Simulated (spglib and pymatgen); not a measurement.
Space group Pna2₁ (No. 33); a = 10.818 Å, b = 3.459 Å, c = 12.434 Å, α = 90.00°, β = 90.00°, γ = 90.00°

| atom | site | symmetry | x | y | z |
|---|---|---|---|---|---|
| Tm | 4a | 1 | 0.0424 | 0.2235 | 0.1703 |
| Tm | 4a | 1 | 0.2076 | 0.2224 | 0.4982 |
| Cu | 4a | 1 | 0.2384 | 0.1552 | 0.7810 |
| Cu | 4a | 1 | 0.0114 | 0.3404 | 0.8879 |
| O | 4a | 1 | 0.4224 | 0.2280 | 0.0280 |
| O | 4a | 1 | 0.0707 | 0.2756 | 0.7357 |
| O | 4a | 1 | 0.1246 | 0.3341 | 0.3344 |
| O | 4a | 1 | 0.1789 | 0.2191 | 0.9336 |
| O | 4a | 1 | 0.1725 | 0.7244 | 0.1410 |

Q: List the spots of the zero-order Laue zone for the beam along [100].

A: one of each Friedel pair, out to 0.66 1/Å (kinematic intensities, thin crystal, no double diffraction; above 0.5 % of the strongest):

```csv
hkl,g (1/Å),d (Å),I (%)
002,0.161,6.217,2.4
004,0.322,3.109,21
013,0.377,2.656,54
0 1 -3,0.377,2.656,54
006,0.483,2.072,34
015,0.495,2.019,16
0 1 -5,0.495,2.019,16
020,0.578,1.729,100
022,0.600,1.666,3.7
0 2 -2,0.600,1.666,3.7
017,0.633,1.580,47
0 1 -7,0.633,1.580,47
008,0.643,1.554,25
024,0.662,1.511,9.3
0 2 -4,0.662,1.511,9.3
```

The structure is the DFT-relaxed one (GGA, GGA+U or r2SCAN) of Materials Project entry mp-3120. (spglib and pymatgen; tolerance 0.01 Å.)
